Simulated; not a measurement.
# KScS2: valence-band photoemission, part 2 of 3

Wanted: projected DOS of KScS2, weighted into photoemission and X-ray emission spectra, at several levels of theory.

DFT, PBE, plane-wave PAW, default files, scalar-relativistic (the session's first sound run).

So far. Step 2 (Self-consistent run, DOS and bands): At this level the gap is 1.75 eV on the path.

### Step 3. With LDA

This step: DFT, LDA, plane-wave PAW, default files, scalar-relativistic.

The run is repeated with LDA on the same cell, to see how much the levels hang on the functional.

The input, input.yaml:

```yaml
crystal:
  lattice:
    - [1.9053, 1.1000254679, 7.2396666667]
    - [-1.9053, 1.1000254679, 7.2396666667]
    - [0.0, -2.2000509358, 7.2396666667]
  atoms:
    - { symbol: Sc, position: [0.5, 0.5, 0.5] }
    - { symbol: K, position: [0.0, 0.0, 0.0] }
    - { symbol: S, position: [0.76887, 0.76887, 0.76887] }
    - { symbol: S, position: [0.23113, 0.23113, 0.23113] }
kpoints:
  mp_grid: { grid: [8, 8, 8] }
  band_path:
    path:
      - [[0.0, 0.0, 0.0], [0.5, 0.5, 0.5], [0.817942, 0.182058, 0.5]]
      - [[0.5, -0.182058, 0.182058], [0.5, 0.0, 0.0], [0.0, 0.0, 0.0], [0.341029, -0.341029, 0.0]]
      - [[0.658971, 0.0, 0.341029], [0.5, 0.0, 0.5], [0.0, 0.0, 0.0]]
    npoints: 12
scf:
  occupations: { method: fermi_dirac, width: 0.02 }
  n_extra_bands: 12
hamiltonian:
  xc: lda
  pseudopotentials: { kind: paw }
output:
  forces: true
  stress: true
  dos:
    projected: true
    de: 0.05
    e_range: [-28, 12]
    nscf_kmesh: { grid: [14, 14, 14] }
  fatbands: true
```

Command:

```console
> dft run input.yaml --threads 2 --pin off --max-ram 4096MiB --backend cpu --events-out ev --progress --plain --runs-dir out
```

The job ended after 16 s (2 threads of Arm Neoverse V2, shared host; peak memory 0.57 GiB).

Numbers from this step:

```
free energy                                    : -5331.7147 eV
Fermi energy                                   : 6.710 eV
pressure                                       : -3.492 GPa
gap on the k-mesh                              : 1.568 eV
share of occupied states in no projected shell : 0.0072 of the occupied states in the window
gap on the path                                : 1.568 eV
least direct gap on the path                   : 2.319 eV
```

Electronic bands along the path, in eV, zero at the valence-band maximum; v1 is the highest filled band, c1 the lowest empty one:

| point | v4 | v3 | v2 | v1 | c1 | c2 | c3 | c4 |
| --- | --- | --- | --- | --- | --- | --- | --- | --- |
| Γ | -1.79 | -0.44 | 0.00 | 0.00 | 2.32 | 2.32 | 2.50 | 3.66 |
| halfway | -1.77 | -0.92 | -0.05 | -0.05 | 2.33 | 2.33 | 2.70 | 3.95 |
| T | -1.75 | -1.43 | -0.11 | -0.11 | 2.34 | 2.34 | 2.81 | 4.23 |
| halfway | -1.77 | -1.71 | -1.04 | -0.68 | 2.45 | 2.50 | 3.35 | 3.86 |
| H2 | -2.69 | -1.74 | -1.53 | -1.51 | 2.57 | 3.12 | 3.21 | 4.38 |
| jump to H0 | -2.69 | -1.74 | -1.53 | -1.51 | 2.57 | 3.12 | 3.21 | 4.38 |
| halfway | -2.05 | -1.77 | -1.48 | -1.47 | 2.40 | 3.21 | 3.25 | 4.18 |
| L | -1.66 | -1.57 | -1.55 | -1.16 | 1.89 | 3.29 | 3.36 | 4.41 |
| halfway | -1.96 | -1.66 | -0.71 | -0.56 | 2.12 | 3.01 | 3.15 | 3.84 |
| Γ | -1.79 | -0.44 | 0.00 | 0.00 | 2.32 | 2.32 | 2.50 | 3.66 |
| halfway | -2.19 | -1.75 | -1.16 | -0.68 | 2.52 | 2.78 | 3.33 | 3.85 |
| S0 | -2.73 | -1.74 | -1.54 | -1.51 | 2.58 | 3.16 | 3.19 | 4.33 |
| jump to S2 | -2.73 | -1.74 | -1.54 | -1.51 | 2.58 | 3.16 | 3.19 | 4.33 |
| halfway | -2.02 | -1.71 | -1.49 | -1.28 | 2.06 | 3.24 | 3.25 | 4.37 |
| F | -1.81 | -1.64 | -1.13 | -1.07 | 1.57 | 3.28 | 3.36 | 4.51 |
| halfway | -1.90 | -1.64 | -0.76 | -0.70 | 2.13 | 3.00 | 3.06 | 4.20 |
| Γ | -1.79 | -0.44 | 0.00 | 0.00 | 2.32 | 2.32 | 2.50 | 3.66 |

Of the projections kept (Sc s, Sc d, K s, K p, S s, S p, not projected), the largest for each band there; the rest of the weight can lie on other orbitals:

| point | v4 | v3 | v2 | v1 | c1 | c2 | c3 | c4 |
| --- | --- | --- | --- | --- | --- | --- | --- | --- |
| Γ | S p 0.65 | S p 0.97 | S p 0.99 | S p 0.99 | Sc d 0.96 | Sc d 0.96 | Sc d 0.66 | K s 0.42 |
| T | S p 0.65 | S p 0.72 | S p 0.98 | S p 0.98 | Sc d 0.97 | Sc d 0.97 | Sc d 0.75 | not projected 0.73 |
| H2 | S p 0.82 | S p 0.95 | S p 0.81 | S p 0.82 | Sc d 0.90 | Sc d 0.82 | Sc d 0.87 | Sc d 0.64 |
| H0 | S p 0.82 | S p 0.95 | S p 0.81 | S p 0.82 | Sc d 0.90 | Sc d 0.82 | Sc d 0.87 | Sc d 0.64 |
| L | S p 0.74 | S p 0.69 | S p 0.94 | S p 0.97 | Sc d 0.82 | Sc d 1.00 | Sc d 0.90 | not projected 0.93 |
| Γ | S p 0.65 | S p 0.97 | S p 0.99 | S p 0.99 | Sc d 0.96 | Sc d 0.96 | Sc d 0.66 | K s 0.42 |

The DOS has structure finer than the step of the table below, so its rows give means over 0.5 eV, whole bins alone (the curve runs from -14.6 to 7.31 eV). Peaks (eV: height): total -12.69: 20.1, -10.89: 11.8, -1.69: 11.8, 3.31: 14.4; S 3p -2.79: 6.75, -1.69: 8.83, -1.19: 4.21, 4.31: 1.53; K 3p -12.99: 9.62, -12.69: 19.7; S 3s -10.89: 9.95; Sc 3d -1.69: 2.74, 2.31: 3.66, 3.31: 13.0, 4.31: 4.50.

* holds the states left over by the projection beside any projected weight of its own, shared among the starred shells. DOS against E, zero at the valence-band maximum; means over each step; 7 of 9 lines; values in states/eV/cell:

| E (eV) | total | S 3p | K 3p | S 3s | Sc 3d | Sc 4s | K 4p* |
| --- | --- | --- | --- | --- | --- | --- | --- |
| -13.5 | 0 | 0 | 0 | 0 | 0 | 0 | 0 |
| -13.0 | 6.67 | 0.0623 | 6.11 | 0.342 | 0.0193 | 0.0715 | 0 |
| -12.5 | 5.33 | 0.0358 | 5.21 | 0.0607 | 0.00628 | 0.00808 | 0 |
| -12.0 | 0.124 | 0.00123 | 0.00828 | 0.0723 | 4.3e-4 | 0.0289 | 3.9e-5 |
| -11.5 | 1.25 | 0.0147 | 0.147 | 0.792 | 0.00960 | 0.222 | 5.5e-4 |
| -11.0 | 6.00 | 0.0253 | 0.0596 | 4.97 | 0.344 | 0.169 | 0.274 |
| -10.5 | 0.625 | 0.00125 | 0 | 0.524 | 0.0325 | 0.00228 | 0.0541 |
| -10.0 | 0 | 0 | 0 | 0 | 0 | 0 | 0 |
| -9.5 | 0 | 0 | 0 | 0 | 0 | 0 | 0 |
| -9.0 | 0 | 0 | 0 | 0 | 0 | 0 | 0 |
| -8.5 | 0 | 0 | 0 | 0 | 0 | 0 | 0 |
| -8.0 | 0 | 0 | 0 | 0 | 0 | 0 | 0 |
| -7.5 | 0 | 0 | 0 | 0 | 0 | 0 | 0 |
| -7.0 | 0 | 0 | 0 | 0 | 0 | 0 | 0 |
| -6.5 | 0 | 0 | 0 | 0 | 0 | 0 | 0 |
| -6.0 | 0 | 0 | 0 | 0 | 0 | 0 | 0 |
| -5.5 | 0 | 0 | 0 | 0 | 0 | 0 | 0 |
| -5.0 | 0 | 0 | 0 | 0 | 0 | 0 | 0 |
| -4.5 | 0 | 0 | 0 | 0 | 0 | 0 | 0 |
| -4.0 | 0.0266 | 0.0187 | 0 | 2.3e-4 | 0.00358 | 0.00332 | 8.8e-5 |
| -3.5 | 1.48 | 1.06 | 0 | 0.0222 | 0.187 | 0.164 | 0.0106 |
| -3.0 | 4.63 | 3.64 | 0 | 0.0951 | 0.456 | 0.238 | 0.0485 |
| -2.5 | 1.96 | 1.55 | 0 | 0.0139 | 0.269 | 0.0315 | 0.0261 |
| -2.0 | 4.28 | 3.32 | 0 | 0.0176 | 0.757 | 0.0432 | 0.0497 |
| -1.5 | 5.77 | 4.60 | 0 | 0.0351 | 0.975 | 0.0239 | 0.0593 |
| -1.0 | 3.72 | 3.32 | 0 | 0.0223 | 0.239 | 0.0112 | 0.0477 |
| -0.5 | 1.93 | 1.77 | 0 | 0.00631 | 0.0859 | 0.00410 | 0.0235 |
| 0.0 | 0.203 | 0.192 | 0 | 3.1e-4 | 0.00687 | 3.4e-4 | 0.00122 |
| 0.5 | 0 | 0 | 0 | 0 | 0 | 0 | 0 |
| 1.0 | 0 | 0 | 0 | 0 | 0 | 0 | 0 |
| 1.5 | 0.165 | 0.0127 | 0 | 7.8e-4 | 0.127 | 0.00299 | 0.00791 |
| 2.0 | 1.89 | 0.161 | 0 | 0.00960 | 1.51 | 0.0337 | 0.0644 |
| 2.5 | 2.88 | 0.214 | 0 | 0.00831 | 2.45 | 0.0271 | 0.0690 |
| 3.0 | 4.38 | 0.390 | 0 | 0.0234 | 3.71 | 0.0291 | 0.0619 |
| 3.5 | 2.93 | 0.162 | 0 | 0.0374 | 2.56 | 0.0447 | 0.0289 |
| 4.0 | 2.99 | 0.479 | 0 | 0.188 | 1.72 | 0.0120 | 0.143 |
| 4.5 | 5.00 | 0.911 | 0 | 0.215 | 2.84 | 0.0122 | 0.408 |
| 5.0 | 2.19 | 0.229 | 0 | 0.0672 | 0.513 | 0.0159 | 0.520 |
| 5.5 | 2.53 | 0.152 | 0 | 0.0287 | 0.212 | 0.0128 | 0.848 |
| 6.0 | 2.66 | 0.119 | 0 | 0.0348 | 0.127 | 0.0396 | 0.988 |
| 6.5 | 1.68 | 0.107 | 0 | 0.0809 | 0.0572 | 0.295 | 0.493 |
| 7.0 | 3.24 | 0.167 | 0 | 0.101 | 0.0705 | 0.532 | 1.09 |

Maxima picked by a test of local sharpness, so broad peaks and shoulders can be missing; peaks within 0.45 eV of a curve's cut are left out. Valence peaks, by row:

| photon energy (eV) | binding energy (eV) | height (% of the maximum within 13 eV) | main shell | its share (%) |
| --- | --- | --- | --- | --- |
| 60 | 12.77 | 20.01 | K 3p | 77.24 |
| 60 | 10.92 | 32.15 | S 3s | 76.96 |
| 60 | 2.817 | 47.48 | S 3p | 58.21 |
| 60 | 1.717 | 100 | Sc 3d | 56.84 |
| 1487 | 12.77 | 100 | K 3p | 87.28 |
| 1487 | 10.97 | 95.91 | S 3s | 88.57 |
| 1487 | 2.867 | 33.85 | S 3p | 81.16 |
| 1487 | 1.717 | 46.95 | S 3p | 90.51 |
| 1487 | 1.217 | 33.2 | S 3p | 91.7 |
| 9252 | 12.72 | 30.25 | K 3p | 51.76 |
| 9252 | 10.92 | 100 | S 3s | 96.8 |
| 9252 | 2.917 | 10.79 | S 3s | 38.99 |
| 9252 | 1.717 | 8.605 | S 3p | 68.29 |

Spectra as before, but with a recipe of its own (widths, and in some runs the light), which changes peak heights and what is resolved: Gaussian 0.1 eV, Lorentzian 0.1 eV plus 0.08 times the binding energy, linear light, analyser at 0°, Fermi edge at 77 K; some photon energies differ too.

Side by side:

| quantity | this run | base run | difference |
| --- | --- | --- | --- |
| gap on the path (eV) | 1.5677 | 1.7452 | -0.177 |
| least direct gap on the path (eV) | 2.3186 | 2.4673 | -0.149 |
| gap on the k-mesh (eV) | 1.5677 | 1.7452 | -0.178 |

One result that differs is the gap on the k-mesh, 1.57 eV against 1.75 eV.

At this level the gap is 1.57 eV on the path.

### Step 4. A hybrid functional

This step: DFT, HSE06, plane-wave PAW, default files, scalar-relativistic.

Exact exchange corrects much of the semilocal gap error, at a far higher cost.

input.yaml, the sections that differ from step 3:

```yaml
kpoints:
  mp_grid: { grid: [6, 6, 6] }
hamiltonian:
  xc: hse06
  pseudopotentials: { kind: paw }
output:
  forces: true
  dos:
    projected: true
    de: 0.05
    e_range: [-28, 12]
    method: { smearing: { sigma: 0.15, scheme: gaussian } }
# crystal, scf: as in step 3
```

Run time: 52 s. Hardware: 2 threads; peak memory 3.6 GiB.

Numbers from this step:

```
free energy                                    : -5487.4592 eV
Fermi energy                                   : 6.978 eV
gap on the k-mesh                              : 2.791 eV
share of occupied states in no projected shell : 0.0067 of the occupied states in the window
```

The two runs compared:

| quantity | this run | base run | difference |
| --- | --- | --- | --- |
| gap on the k-mesh (eV) | 2.7914 | 1.7452 | 1.05 |

One result that differs is the gap on the k-mesh, 2.79 eV against 1.75 eV.

### Step 5. With RPBE

This step: DFT, RPBE, plane-wave PAW, default files, scalar-relativistic.

The run is repeated with RPBE on the same cell, to see how much the levels hang on the functional.

input.yaml, the sections that differ from step 4:

```yaml
kpoints:
  mp_grid: { grid: [8, 8, 8] }
  band_path:
    path:
      - [[0.0, 0.0, 0.0], [0.5, 0.5, 0.5], [0.817942, 0.182058, 0.5]]
      - [[0.5, -0.182058, 0.182058], [0.5, 0.0, 0.0], [0.0, 0.0, 0.0], [0.341029, -0.341029, 0.0]]
      - [[0.658971, 0.0, 0.341029], [0.5, 0.0, 0.5], [0.0, 0.0, 0.0]]
    npoints: 12
hamiltonian:
  xc: rpbe
  pseudopotentials: { kind: paw }
output:
  forces: true
  stress: true
  dos:
    projected: true
    de: 0.05
    e_range: [-28, 12]
    nscf_kmesh: { grid: [14, 14, 14] }
  fatbands: true
# crystal, scf: as in step 4
```

It took 16 s on 2 threads; peak memory 0.58 GiB; 32 s of CPU time.

This step gave:

* free energy: -5500.1933 eV
* Fermi energy: 7.195 eV
* pressure: 3.498 GPa
* gap on the k-mesh: 1.841 eV
* share of occupied states in no projected shell: 0.0065 of the occupied states in the window
* gap on the path: 1.841 eV
* least direct gap on the path: 2.535 eV

Electronic bands along the path, in eV, zero at the valence-band maximum; v1 is the highest filled band, c1 the lowest empty one:

| point | v4 | v3 | v2 | v1 | c1 | c2 | c3 | c4 |
| --- | --- | --- | --- | --- | --- | --- | --- | --- |
| Γ | -1.74 | -0.42 | 0.00 | 0.00 | 2.54 | 2.54 | 2.80 | 4.22 |
| halfway | -1.72 | -0.83 | -0.05 | -0.05 | 2.54 | 2.54 | 2.94 | 4.50 |
| T | -1.70 | -1.26 | -0.10 | -0.10 | 2.55 | 2.55 | 3.04 | 4.67 |
| halfway | -1.72 | -1.65 | -0.99 | -0.63 | 2.68 | 2.74 | 3.54 | 4.09 |
| H2 | -2.60 | -1.68 | -1.49 | -1.47 | 2.81 | 3.33 | 3.41 | 4.51 |
| jump to H0 | -2.60 | -1.68 | -1.49 | -1.47 | 2.81 | 3.33 | 3.41 | 4.51 |
| halfway | -1.98 | -1.72 | -1.43 | -1.42 | 2.61 | 3.42 | 3.44 | 4.33 |
| L | -1.60 | -1.53 | -1.48 | -1.13 | 2.11 | 3.49 | 3.56 | 4.76 |
| halfway | -1.85 | -1.62 | -0.68 | -0.53 | 2.35 | 3.21 | 3.38 | 4.06 |
| Γ | -1.74 | -0.42 | 0.00 | 0.00 | 2.54 | 2.54 | 2.80 | 4.22 |
| halfway | -2.08 | -1.70 | -1.10 | -0.65 | 2.75 | 2.97 | 3.54 | 4.03 |
| S0 | -2.65 | -1.68 | -1.50 | -1.47 | 2.81 | 3.36 | 3.39 | 4.47 |
| jump to S2 | -2.65 | -1.68 | -1.50 | -1.47 | 2.81 | 3.36 | 3.39 | 4.47 |
| halfway | -1.94 | -1.66 | -1.44 | -1.25 | 2.31 | 3.44 | 3.46 | 4.49 |
| F | -1.75 | -1.59 | -1.10 | -1.04 | 1.84 | 3.48 | 3.56 | 4.60 |
| halfway | -1.81 | -1.60 | -0.72 | -0.66 | 2.36 | 3.20 | 3.30 | 4.34 |
| Γ | -1.74 | -0.42 | 0.00 | 0.00 | 2.54 | 2.54 | 2.80 | 4.22 |

Of the projections kept (Sc s, Sc d, K s, K p, S s, S p, not projected), the largest for each band there; the rest of the weight can lie on other orbitals:

| point | v4 | v3 | v2 | v1 | c1 | c2 | c3 | c4 |
| --- | --- | --- | --- | --- | --- | --- | --- | --- |
| Γ | S p 0.66 | S p 0.98 | S p 0.99 | S p 0.99 | Sc d 0.97 | Sc d 0.97 | Sc d 0.72 | K s 0.49 |
| T | S p 0.65 | S p 0.76 | S p 0.98 | S p 0.98 | Sc d 0.97 | Sc d 0.97 | Sc d 0.77 | Sc d 0.63 |
| H2 | S p 0.83 | S p 0.96 | S p 0.81 | S p 0.82 | Sc d 0.92 | Sc d 0.83 | Sc d 0.87 | Sc d 0.65 |
| H0 | S p 0.83 | S p 0.96 | S p 0.81 | S p 0.82 | Sc d 0.92 | Sc d 0.83 | Sc d 0.87 | Sc d 0.65 |
| L | S p 0.75 | S p 0.70 | S p 0.95 | S p 0.98 | Sc d 0.84 | Sc d 0.99 | Sc d 0.91 | Sc d 0.67 |
| Γ | S p 0.66 | S p 0.98 | S p 0.99 | S p 0.99 | Sc d 0.97 | Sc d 0.97 | Sc d 0.72 | K s 0.49 |

Maxima picked by a test of local sharpness, so broad peaks and shoulders can be missing; peaks within 0.45 eV of a curve's cut are left out. Valence peaks, by row:

| photon energy (eV) | binding energy (eV) | height (% of the maximum within 13 eV) | main shell | its share (%) |
| --- | --- | --- | --- | --- |
| 21.2 | 2.78 | 60.31 | S 3p | 75.57 |
| 21.2 | 1.68 | 100 | S 3p | 62.12 |
| 100 | 12.93 | 100 | K 3p | 97.16 |
| 100 | 10.93 | 39.37 | S 3s | 81.25 |
| 100 | 2.78 | 38.23 | S 3p | 74.32 |
| 100 | 1.68 | 62.39 | S 3p | 62.07 |
| 600 | 12.93 | 100 | K 3p | 97.39 |
| 600 | 10.93 | 38.37 | S 3s | 95.34 |
| 600 | 2.78 | 17.77 | S 3p | 89.33 |
| 600 | 1.63 | 24.36 | S 3p | 88.99 |
| 1487 | 12.93 | 100 | K 3p | 95.74 |
| 1487 | 10.93 | 65.48 | S 3s | 97.53 |
| 1487 | 2.78 | 15.24 | S 3p | 86.15 |
| 1487 | 1.63 | 19.5 | S 3p | 91.97 |
| 8048 | 12.93 | 45.21 | K 3p | 85.92 |
| 8048 | 10.93 | 100 | S 3s | 98.68 |
| 8048 | 2.83 | 7.292 | S 3p | 56.77 |
| 8048 | 1.63 | 6.844 | S 3p | 84.1 |

Spectra as before, but with a recipe of its own (widths, and in some runs the light), which changes peak heights and what is resolved: Gaussian 0.35 eV, Lorentzian 0.2 eV plus 0 times the binding energy, unpolarised light, analyser at 60°, Fermi edge at 20 K; some photon energies differ too.

Side by side:

| quantity | this run | base run | difference |
| --- | --- | --- | --- |
| gap on the path (eV) | 1.8409 | 1.7452 | 0.0957 |
| least direct gap on the path (eV) | 2.5354 | 2.4673 | 0.0681 |
| gap on the k-mesh (eV) | 1.8409 | 1.7452 | 0.0957 |

The two runs differ clearly in the gap on the path: 1.84 eV against 1.75 eV.

At this level the gap is 1.84 eV on the path.

### Step 6. Norm-conserving files

This step: DFT, PBE, plane waves, norm-conserving files, scalar-relativistic.

Norm-conserving files need a higher cutoff and test the potentials from another side.

Changes to input.yaml since step 5:

```diff
@@ -22,4 +22,4 @@
 hamiltonian:
-  xc: rpbe
-  pseudopotentials: { kind: paw }
+  xc: pbe
+  pseudopotentials: { kind: nc }
 output:
```

It took 67 s on 2 threads; peak memory 1.4 GiB; 2.2 min of CPU time.

This step gave:

* free energy: -2691.8963 eV
* Fermi energy: 7.081 eV
* pressure: 1.226 GPa
* gap on the k-mesh: 1.751 eV
* share of occupied states in no projected shell: 0.0066 of the occupied states in the window
* gap on the path: 1.751 eV
* least direct gap on the path: 2.475 eV

Electronic bands along the path, in eV, zero at the valence-band maximum; v1 is the highest filled band, c1 the lowest empty one:

| point | v4 | v3 | v2 | v1 | c1 | c2 | c3 | c4 |
| --- | --- | --- | --- | --- | --- | --- | --- | --- |
| Γ | -1.75 | -0.43 | 0.00 | 0.00 | 2.48 | 2.48 | 2.70 | 3.98 |
| halfway | -1.73 | -0.86 | -0.05 | -0.05 | 2.48 | 2.48 | 2.87 | 4.27 |
| T | -1.71 | -1.33 | -0.10 | -0.10 | 2.50 | 2.50 | 2.97 | 4.52 |
| halfway | -1.73 | -1.67 | -1.01 | -0.65 | 2.61 | 2.66 | 3.49 | 4.01 |
| H2 | -2.63 | -1.70 | -1.50 | -1.48 | 2.73 | 3.27 | 3.36 | 4.48 |
| jump to H0 | -2.63 | -1.70 | -1.50 | -1.48 | 2.73 | 3.27 | 3.36 | 4.48 |
| halfway | -2.00 | -1.73 | -1.44 | -1.44 | 2.55 | 3.36 | 3.39 | 4.29 |
| L | -1.62 | -1.54 | -1.50 | -1.14 | 2.05 | 3.44 | 3.51 | 4.69 |
| halfway | -1.89 | -1.63 | -0.69 | -0.54 | 2.28 | 3.16 | 3.31 | 3.99 |
| Γ | -1.75 | -0.43 | 0.00 | 0.00 | 2.48 | 2.48 | 2.70 | 3.98 |
| halfway | -2.12 | -1.72 | -1.12 | -0.66 | 2.69 | 2.92 | 3.48 | 3.98 |
| S0 | -2.67 | -1.70 | -1.51 | -1.48 | 2.75 | 3.31 | 3.34 | 4.44 |
| jump to S2 | -2.67 | -1.70 | -1.51 | -1.48 | 2.75 | 3.31 | 3.34 | 4.44 |
| halfway | -1.97 | -1.67 | -1.45 | -1.25 | 2.23 | 3.39 | 3.40 | 4.46 |
| F | -1.76 | -1.61 | -1.11 | -1.05 | 1.75 | 3.43 | 3.51 | 4.58 |
| halfway | -1.84 | -1.61 | -0.73 | -0.67 | 2.29 | 3.15 | 3.23 | 4.30 |
| Γ | -1.75 | -0.43 | 0.00 | 0.00 | 2.48 | 2.48 | 2.70 | 3.98 |

Of the projections kept (Sc s, Sc d, K s, K p, S s, S p, not projected), the largest for each band there; the rest of the weight can lie on other orbitals:

| point | v4 | v3 | v2 | v1 | c1 | c2 | c3 | c4 |
| --- | --- | --- | --- | --- | --- | --- | --- | --- |
| Γ | S p 0.66 | S p 0.98 | S p 0.99 | S p 0.99 | Sc d 0.97 | Sc d 0.97 | Sc d 0.70 | K s 0.47 |
| T | S p 0.65 | S p 0.74 | S p 0.98 | S p 0.98 | Sc d 0.97 | Sc d 0.97 | Sc d 0.77 | not projected 0.76 |
| H2 | S p 0.83 | S p 0.95 | S p 0.82 | S p 0.82 | Sc d 0.91 | Sc d 0.83 | Sc d 0.87 | Sc d 0.65 |
| H0 | S p 0.83 | S p 0.95 | S p 0.82 | S p 0.82 | Sc d 0.91 | Sc d 0.83 | Sc d 0.87 | Sc d 0.65 |
| L | S p 0.75 | S p 0.70 | S p 0.95 | S p 0.98 | Sc d 0.83 | Sc d 0.99 | Sc d 0.91 | not projected 0.93 |
| Γ | S p 0.66 | S p 0.98 | S p 0.99 | S p 0.99 | Sc d 0.97 | Sc d 0.97 | Sc d 0.70 | K s 0.47 |

The DOS has structure finer than the step of the table below, so its rows give means over 1 eV, whole bins alone (the curve runs from -14.6 to 7.55 eV). Peaks (eV: height): total -12.7: 22.5, -10.8: 11.6, -1.6: 11.7, 3.5: 14.7; S 3p -2.7: 6.85, -1.6: 8.80, -1.1: 4.36, 4.4: 1.56; K 3p -13.0: 8.79, -12.7: 22.2; S 3s -10.8: 9.80; Sc 3d -1.6: 2.64, 2.6: 3.60, 3.5: 13.5, 4.4: 4.72.

* holds the states left over by the projection beside any projected weight of its own, shared among the starred shells. Table of DOS by E, zero at the valence-band maximum; means over each step; 7 of 9 lines; values in states/eV/cell:

| E (eV) | total | S 3p | K 3p | S 3s | Sc 3d | Sc 4s | K 4p* |
| --- | --- | --- | --- | --- | --- | --- | --- |
| -14 | 0 | 0 | 0 | 0 | 0 | 0 | 0 |
| -13 | 6.00 | 0.0444 | 5.69 | 0.182 | 0.0114 | 0.0356 | 0 |
| -12 | 0.317 | 0.00343 | 0.0312 | 0.189 | 0.00138 | 0.0667 | 1.1e-4 |
| -11 | 3.68 | 0.0165 | 0.0541 | 3.01 | 0.190 | 0.149 | 0.160 |
| -10 | 0 | 0 | 0 | 0 | 0 | 0 | 0 |
| -9 | 0 | 0 | 0 | 0 | 0 | 0 | 0 |
| -8 | 0 | 0 | 0 | 0 | 0 | 0 | 0 |
| -7 | 0 | 0 | 0 | 0 | 0 | 0 | 0 |
| -6 | 0 | 0 | 0 | 0 | 0 | 0 | 0 |
| -5 | 0 | 0 | 0 | 0 | 0 | 0 | 0 |
| -4 | 0.131 | 0.0931 | 0 | 0.00130 | 0.0167 | 0.0160 | 6.2e-4 |
| -3 | 3.52 | 2.77 | 0 | 0.0615 | 0.360 | 0.194 | 0.0334 |
| -2 | 4.27 | 3.31 | 0 | 0.0173 | 0.789 | 0.0331 | 0.0397 |
| -1 | 3.63 | 3.22 | 0 | 0.0220 | 0.256 | 0.0123 | 0.0422 |
| 0 | 0.454 | 0.425 | 0 | 0.00106 | 0.0171 | 9.3e-4 | 0.00386 |
| 1 | 0 | 0 | 0 | 0 | 0 | 0 | 0 |
| 2 | 1.36 | 0.105 | 0 | 0.00605 | 1.12 | 0.0212 | 0.0422 |
| 3 | 4.23 | 0.313 | 0 | 0.0154 | 3.69 | 0.0371 | 0.0600 |
| 4 | 2.96 | 0.477 | 0 | 0.126 | 1.94 | 0.0130 | 0.116 |
| 5 | 2.64 | 0.357 | 0 | 0.123 | 1.08 | 0.0131 | 0.408 |
| 6 | 2.61 | 0.120 | 0 | 0.0332 | 0.137 | 0.0271 | 0.938 |
| 7 | 2.60 | 0.133 | 0 | 0.0928 | 0.0591 | 0.429 | 0.854 |

The two runs compared:

| quantity | this run | base run | difference |
| --- | --- | --- | --- |
| gap on the path (eV) | 1.7511 | 1.7452 | 0.00590 |
| least direct gap on the path (eV) | 2.4752 | 2.4673 | 0.00790 |
| gap on the k-mesh (eV) | 1.7511 | 1.7452 | 0.00586 |

The gap on the path, least direct gap on the path and gap on the k-mesh move by 0.01 eV at most against the base run, so this change doesn't matter for them.

(Continued in part 3 of 3.)

[Logs are printed without paths, hosts, clocks, repeated set-up lines and the standing remarks that a program may print on its own settings, such as how far it seeks lower states.]

[Hosts, paths, dates, database ids (printed as entryN), source tags and the programs' standing remarks are cut or masked in the printed files.]

[Maps of the electrostatic potential energy from the program leave out the sawtooth potential of an applied field or a dipole correction, so their vacuum need not be flat; work functions include it.]

[Peak lists hold at most the 14 tallest peaks of each spectrum; further lines can be left out.]
